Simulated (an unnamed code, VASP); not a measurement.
# Na2B: VASP beside the unnamed code

One calculation is typed for both programs; each brings its own data sets and cutoff. How far apart do they land? The cell is invented: other elements were put on sites of a known structure type. It may not be a known or stable phase. The cell comes out of the VASP series on this material, whose earlier steps may have relaxed, scaled or displaced it; both programs get it as it stands.

Method: plane waves, with VASP 6.6.1 beside it; band structure at PBEsol and single point at PBEsol, in the unnamed code.

## Step 1: The starting structure

Symmetry: P4/mmm, No. 123, tetragonal system. The conventional cell has a = 4.837 Å, b = 4.837 Å, c = 2.644 Å, α = 90.00°, β = 90.00°, γ = 90.00°. Nearest to Na lie 2 Na at 2.64 Å and 4 B at 2.76 Å. Nearest to B lie 2 B at 2.64 Å and 8 Na at 2.76 Å. Farther neighbours are not listed.

Coordinates:

```xyz
3
Lattice="4.8369 0.0000 0.0000 0.0000 4.8369 0.0000 0.0000 0.0000 2.6445" Properties=species:S:1:pos:R:3 pbc="T T T"
Na    2.4185    0.0000    1.3222
Na    0.0000    2.4185    1.3222
B     2.4185    2.4185    0.0000
```

## Step 2: VASP: band structure, PBEsol

Levels along a path test the potential and the projectors away from the mesh points.

Lines of VASP's logs that name or quote its potential files are left out.

Contents of INCAR:

```
SYSTEM = Na2B
PREC = Accurate
ENCUT = 420
EDIFF = 1E-06
NELM = 100
ISMEAR = 1
SIGMA = 0.2
LREAL = .FALSE.
ALGO = Normal
GGA = PS
LORBIT = 11
LWAVE = .FALSE.
LCHARG = .FALSE.
```

Contents of POSCAR:

```
Na2B
1.0
    4.8369192407      0.0000000000      0.0000000000
    0.0000000000      4.8369192407      0.0000000000
    0.0000000000      0.0000000000      2.6444670249
Na B
2 1
Direct
    0.5000000000      0.0000000000      0.5000000000
    0.0000000000      0.5000000000      0.5000000000
    0.5000000000      0.5000000000      0.0000000000
```

Contents of KPOINTS:

```
Automatic mesh
0
Gamma
4 4 7
0 0 0
```

Contents of KPOINTS_OPT:

```
Line mode
16
Line-mode
Reciprocal
  0.00000000   0.00000000   0.00000000 GAMMA
  0.00000000   0.50000000   0.00000000 X

  0.00000000   0.50000000   0.00000000 X
  0.50000000   0.50000000   0.00000000 M

  0.50000000   0.50000000   0.00000000 M
  0.00000000   0.00000000   0.00000000 GAMMA

  0.00000000   0.00000000   0.00000000 GAMMA
  0.00000000   0.00000000   0.50000000 Z

  0.00000000   0.00000000   0.50000000 Z
  0.00000000   0.50000000   0.50000000 R

  0.00000000   0.50000000   0.50000000 R
  0.50000000   0.50000000   0.50000000 A

  0.50000000   0.50000000   0.50000000 A
  0.00000000   0.00000000   0.50000000 Z

  0.00000000   0.50000000   0.00000000 X
  0.00000000   0.50000000   0.50000000 R

  0.50000000   0.50000000   0.00000000 M
  0.50000000   0.50000000   0.50000000 A
```

The projector-augmented-wave data sets are Na_pv and B (PBE family, release 64).

Started as:

```bash
mpirun -np 1 vasp_std
```

Numbers of over 12 decimals in the logs are rounded to 6 here.

The log of the run:

```text
[banner, memory and clock lines left out]
running    1 mpi-ranks, on    1 nodes
 distrk:  each k-point on    1 cores,    1 groups
 distr:  one band on    1 cores,    1 groups

 POSCAR found type information on POSCAR NaB
 POSCAR found :  2 types and       3 ions
|                                                                             |
|               ----> ADVICE to this user running VASP <----                  |
|                                                                             |
|     You enforced a specific xc type in the INCAR file but a different       |
|     [... a line on the potential file left out ...]
|     I HOPE YOU KNOW WHAT YOU ARE DOING!                                     |
|                                                                             |

 LDA part: xc-table for (Slater+PW92), standard interpolation
 POSCAR, INCAR and KPOINTS ok, starting setup
 FFT: planning ... GRIDC
 FFT: planning ... GRID_SOFT
 FFT: planning ... GRID
 WAVECAR not read
 entering main loop
       N       E                     dE             d eps       ncg     rms          rms(c)
DAV:   1     0.106523007529E+03    0.10652E+03   -0.83136E+03   576   0.126E+03
DAV:   2    -0.100010678742E+01   -0.10752E+03   -0.10529E+03   588   0.326E+02
DAV:   3    -0.736655653172E+01   -0.63664E+01   -0.61790E+01   716   0.894E+01
DAV:   4    -0.749253507157E+01   -0.12598E+00   -0.12555E+00   636   0.125E+01
DAV:   5    -0.749511777226E+01   -0.25827E-02   -0.25820E-02   728   0.177E+00    0.235E+00
DAV:   6    -0.687681902762E+01    0.61830E+00   -0.86191E-01   728   0.602E+00    0.980E-01
DAV:   7    -0.679231497461E+01    0.84504E-01   -0.25744E-01   712   0.279E+00    0.536E-01
DAV:   8    -0.678621946399E+01    0.60955E-02   -0.26680E-02   600   0.152E+00    0.114E-01
DAV:   9    -0.678493007405E+01    0.12894E-02   -0.33034E-03   652   0.501E-01    0.446E-02
DAV:  10    -0.678493640814E+01   -0.63341E-05   -0.38678E-04   616   0.169E-01    0.187E-02
DAV:  11    -0.678494795370E+01   -0.11546E-04   -0.54607E-05   716   0.397E-02    0.101E-02
DAV:  12    -0.678493870252E+01    0.92512E-05   -0.31608E-05   620   0.269E-02    0.442E-03
DAV:  13    -0.678493805759E+01    0.64492E-06   -0.21874E-06   628   0.120E-02
   1 F= -.67849381E+01 E0= -.67831880E+01  d E =-.525010E-02
 Start KPOINTS_OPT (optional k-point list driver)
k-point batch [1-24\144]
       N       E                     dE             ncg
DAV:   1    -0.429927030912E+04   -0.80877E+04      584
DAV:   2    -0.671775578086E+04   -0.24185E+04      604
DAV:   3    -0.683395811148E+04   -0.11620E+03      672
DAV:   4    -0.683591513245E+04   -0.19570E+01      628
DAV:   5    -0.683595669171E+04   -0.41559E-01      812
DAV:   6    -0.683595736905E+04   -0.67734E-03      688
DAV:   7    -0.683595739264E+04   -0.23591E-04      704
DAV:   8    -0.683595739287E+04   -0.23234E-06      384
[...]
k-point batch [121-144\144]
       N       E                     dE             ncg
DAV:   1    -0.415851401757E+04   -0.16670E+05      576
DAV:   2    -0.657329029712E+04   -0.24148E+04      588
DAV:   3    -0.669715330188E+04   -0.12386E+03      732
DAV:   4    -0.669922162581E+04   -0.20683E+01      632
DAV:   5    -0.669926201900E+04   -0.40393E-01      728
DAV:   6    -0.669926297015E+04   -0.95115E-03      644
DAV:   7    -0.669926300266E+04   -0.32516E-04      720
DAV:   8    -0.669926300375E+04   -0.10864E-05      516
DAV:   9    -0.669926300393E+04   -0.17821E-06      448
```

Parts of OUTCAR (step 2):

```text
ion  position               nearest neighbor table
   1  0.500  0.000  0.500-
   2  0.000  0.500  0.500-
   3  0.500  0.500  0.000-

  LATTYP: Found a simple tetragonal cell.
 ALAT       =     4.8369192407
 C/A-ratio  =     0.5467254865

 Subroutine GETGRP returns: Found 16 space group operations
 (whereof 16 operations were pure point group operations)

The static configuration has the point symmetry D_4h.

 Found     24 irreducible k-points:

   k-points           NKPTS =     24   k-points in BZ     NKDIM =     24   number of bands    NBANDS=     12

   dimension x,y,z NGX =    32 NGY =   32 NGZ =   18
   dimension x,y,z NGXF=    64 NGYF=   64 NGZF=   36

   ENCUT  =  420.0 eV  30.87 Ry    5.56 a.u.   8.08  8.08  4.42*2*pi/ulx,y,z

   NELECT =      17.0000    total number of electrons

 k-points in reciprocal lattice and weights: Automatic mesh
   0.00000000  0.00000000  0.00000000       0.009
   0.25000000  0.00000000  0.00000000       0.036
   0.50000000  0.00000000  0.00000000       0.018
   0.25000000  0.25000000  0.00000000       0.036
   0.50000000  0.25000000  0.00000000       0.036
   0.50000000  0.50000000  0.00000000       0.009
   0.00000000  0.00000000  0.14285714       0.018
   0.25000000  0.00000000  0.14285714       0.071
   0.50000000  0.00000000  0.14285714       0.036
[...]
0.50000000  0.25000000  0.42857143       0.071
   0.50000000  0.50000000  0.42857143       0.018

 average (electrostatic) potential at core
       1 -48.3938       2 -48.3938       3 -31.8865

 E-fermi :   1.2318

 k-point     1 :       0.0000    0.0000    0.0000
  band No.  band energies     occupation
    ...
      6     -22.6166      2.00000
      7      -5.8165      2.00000
      8       0.5893      2.00005
      9       0.5893      2.00005
     10       1.2469      0.87275
     11       5.3533      0.00000
     12       7.8170      0.00000

 k-point     2 :       0.2500    0.0000    0.0000
  band No.  band energies     occupation
    ...
      5     -22.6214      2.00000
      6     -22.6175      2.00000
      7      -5.6431      2.00000
      8      -0.7267      2.00000
      9       0.6965      2.00102
     10       2.4806     -0.00000
     11       5.4994      0.00000
     12       6.0688      0.00000

 k-point     3 :       0.5000    0.0000    0.0000
  band No.  band energies     occupation
    ...
      5     -22.6195      2.00000
      6     -22.6194      2.00000
      7      -5.4384      2.00000
      8      -1.4729      2.00000
      9       0.8176      2.01263
     10       3.7658     -0.00000
     11       4.1492     -0.00000
     12       5.3040      0.00000

  Total       -0.0068570     -0.0068570     -0.0281631      0.0000000      0.0000000     -0.0000000
  in kB       -0.1775695     -0.1775695     -0.7293157      0.0000000      0.0000000     -0.0000000
  external PRESSURE =      -0.3614849 kB  Pullay stress =       0.0000000 kB

  energy-cutoff  :      420.00
  volume of cell :       61.87
      direct lattice vectors                 reciprocal lattice vectors
     4.836919241  0.000000000  0.000000000     0.206743167  0.000000000  0.000000000
     0.000000000  4.836919241  0.000000000     0.000000000  0.206743167  0.000000000
     0.000000000  0.000000000  2.644467025     0.000000000  0.000000000  0.378148032

 POSITION                                       TOTAL-FORCE (eV/Angst)
 -----------------------------------------------------------------------------------
      2.41846      0.00000      1.32223         0.000000      0.000000      0.000000
      0.00000      2.41846      1.32223         0.000000      0.000000      0.000000
      2.41846      2.41846      0.00000         0.000000      0.000000      0.000000
 -----------------------------------------------------------------------------------
    total drift:                                0.000000      0.000000     -0.000000

  FREE ENERGIE OF THE ION-ELECTRON SYSTEM (eV)
  ---------------------------------------------------
  free  energy   TOTEN  =        -6.7849380576 eV

  energy  without entropy=       -6.7796879533  energy(sigma->0) =       -6.78318802

 total charge
# of ion       s       p       d       tot
------------------------------------------
    1        0.106   5.997   0.000   6.103
    2        0.106   5.997   0.000   6.103
    3        0.773   0.689   0.000   1.462
--------------------------------------------------
tot          0.985  12.683   0.000  13.668

[... 3 further parts left out ...]
```

The run ends at a pressure of -0.04 GPa.

(Part 1 of 2 ends here.)

[Lines on the potential files, build, host, timing and source positions are cut from VASP's logs without a mark.]

[Logs are printed without paths, hosts, clocks, repeated set-up lines and the standing remarks that a program may print on its own settings, such as how far it seeks lower states.]

[Hosts, paths, dates, database ids (printed as entryN), source tags and the programs' standing remarks are cut or masked in the printed files.]
